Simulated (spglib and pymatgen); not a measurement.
Space group P-6m2 (No. 187); a = b = 4.328 Å, c = 3.942 Å, α = β = 90.00°, γ = 120.00°

| atom | site | symmetry | x | y | z |
|---|---|---|---|---|---|
| Ca | 1a | -6m2 | 0.0000 | 0.0000 | 0.0000 |
| Si | 1f | -6m2 | 0.6667 | 0.3333 | 0.5000 |
| Au | 1d | -6m2 | 0.3333 | 0.6667 | 0.5000 |

All Au atoms are moved by 0.15 Å along [001], the rest is kept.

### Question
What space group results, and how do the sites split?

### Answer
Trigonal, point group 3m (order 6, from 12), Pearson symbol hP3. Sites in one of the equivalent settings:

Space group P3m1 (No. 156); a = b = 4.328 Å, c = 3.942 Å, α = β = 90.00°, γ = 120.00°

| atom | site | symmetry | x | y | z |
|---|---|---|---|---|---|
| Ca | 1a | 3m. | 0.0000 | 0.0000 | 0.0000 |
| Si | 1c | 3m. | 0.6667 | 0.3333 | 0.5000 |
| Au | 1b | 3m. | 0.3333 | 0.6667 | 0.5380 |

The structure is the DFT-relaxed one (GGA, GGA+U or r2SCAN) of Materials Project entry mp-1227046. By spglib and pymatgen, symprec 0.01 Å.
